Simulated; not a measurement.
Refining one setting for KTaO₃ (P1, 5 atoms in the cell)

```xyz
5
Lattice="3.9949 0.0000 0.0000 0.0000 3.9949 0.0000 0.0000 0.0000 3.9949" Properties=species:S:1:pos:R:3 pbc="T T T"
K      1.9921     2.0067     1.9986
Ta    -0.0003    -0.0186     0.0120
O      0.0003     1.9993    -0.0247
O      1.9797    -0.0145     0.0369
O      0.0231     0.0220     1.9720
```

Method of the run: PBEsol, PAW files made with PBE (plane waves).

The starting cell comes from a database of computed structures (which also holds hypothetical and non-ambient phases and stackings), without a prior relaxation at this level. Its atoms were displaced at random from the sites of space group no. 221. Spin-orbit coupling is off. The program's pressure includes its estimate of the finite-basis (Pulay) stress. The shifted mesh does not hold Γ, so a gap read on it misses any band edge there.

Held fixed: kpoints.mp_grid.grid = 4 4 4; kpoints.mp_grid.shift = 0.5 0.5 0.5; hamiltonian.xc = pbesol; hamiltonian.pseudopotentials = {kind: paw} (the program's default PAW files); scf.occupations.method = fixed.

ΔF is the free energy per atom less that of the last row (840 eV).

The first pressure column holds the program's estimate of the finite-basis (Pulay) stress, which hides part of the cutoff error; the other is without it.

The series runs over basis.ecutwfc = 170 eV; 210 eV; 250 eV; 295 eV; 335 eV; 380 eV; 420 eV; 485 eV; 545 eV; 630 eV; 735 eV; 840 eV.

From which setting on does the gap on the mesh stay within 0.02 eV of the last one?

From basis.ecutwfc = 335 eV on; the one before it is off by 0.032 eV. The value it settles on is 3.092 eV at this level of theory and with the other settings as held.

From which setting on does the largest force stay within 0.005 eV/Å of the last one?

From basis.ecutwfc = 335 eV on; the one before it is off by 0.033 eV/Å. The value it settles on is 0.433 eV/Å at this level of theory and with the other settings as held.

```
basis.ecutwfc  ΔF (meV/atom)  pressure (GPa)  largest force (eV/Å)  gap on the mesh (eV)  pressure at a fixed set of plane waves (GPa)  plane waves  iterations
-------------  -------------  --------------  --------------------  --------------------  --------------------------------------------  -----------  ----------
170 eV                8681.2           23.67                 0.616                 2.872                                       -308.72          341           9
210 eV                2870.4            3.44                 0.766                 3.085                                       -139.99          461          10
250 eV                 944.7           -4.53                 0.447                 3.170                                        -59.73          587           9
295 eV                 249.7           -2.39                 0.400                 3.060                                        -21.21          739           9
335 eV                  67.7           -1.38                 0.431                 3.092                                         -8.06          895           9
380 eV                  12.3           -1.43                 0.435                 3.092                                         -2.97         1045           9
420 eV                   2.6           -1.42                 0.434                 3.092                                         -1.77         1237           8
485 eV                  0.61           -1.42                 0.433                 3.092                                         -1.43         1551           9
545 eV                  0.47           -1.42                 0.433                 3.092                                         -1.44         1839           9
630 eV                  0.25           -1.42                 0.433                 3.092                                         -1.43         2301           9
735 eV                  0.17           -1.43                 0.433                 3.092                                         -1.43         2897           9
840 eV                  0.00           -1.42                 0.433                 3.092                                         -1.44         3575           9
```

Gaps are taken between levels on the mesh.

Keys are those of the program.
